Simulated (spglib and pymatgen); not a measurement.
```cif
data_Pt3Rh3
_chemical_formula_sum 'Rh3 Pt3'
_space_group_name_H-M_alt 'R-3m :H'
_space_group_IT_number 166
_space_group_name_Hall '-R 3 2"'
_cell_length_a 2.74052
_cell_length_b 2.74052
_cell_length_c 13.42872
_cell_angle_alpha 90.000
_cell_angle_beta 90.000
_cell_angle_gamma 120.000
loop_
_atom_site_label
_atom_site_type_symbol
_atom_site_symmetry_multiplicity
_atom_site_Wyckoff_symbol
_atom_site_fract_x
_atom_site_fract_y
_atom_site_fract_z
_atom_site_occupancy
Rh1 Rh 3 b 0.00000 0.00000 0.50000 1
Pt1 Pt 3 a 0.00000 0.00000 0.00000 1
```

Task: Compute the powder pattern for Cu Kα radiation (λ = 1.54184 Å).

Result: Simulated powder pattern, Cu Kα, λ = 1.54184 Å (kinematic, ideal powder, no thermal factors, no anomalous dispersion; the 30 strongest lines at most, above 1 %, up to 2θ = 90°):

```tsv
2θ (°)	d (Å)	I/Imax (%)	hkl
19.83	4.476	16	(0003)
38.52	2.337	10	(1 0 -1 1)
40.30	2.238	33	(0006)
40.30	2.238	100	(0 1 -1 2)
46.88	1.938	65	(1 0 -1 4)
51.38	1.778	4.7	(0 1 -1 5)
62.22	1.492	2.8	(1 0 -1 7)
68.46	1.370	21	(0 1 -1 8)
68.47	1.370	21	(1 1 -2 0)
72.08	1.310	3.8	(1 1 -2 3)
81.41	1.182	1.4	(0 2 -2 1)
82.54	1.169	13	(1 0 -1 10)
82.55	1.169	38	(1 1 -2 6)+(2 0 -2 2)
87.09	1.119	3.8	(0 0 0 12)
87.11	1.119	11	(0 2 -2 4)
```

The structure is the DFT-relaxed one (GGA, GGA+U or r2SCAN) of Materials Project entry mp-1219734. (spglib and pymatgen; tolerance 0.01 Å.)
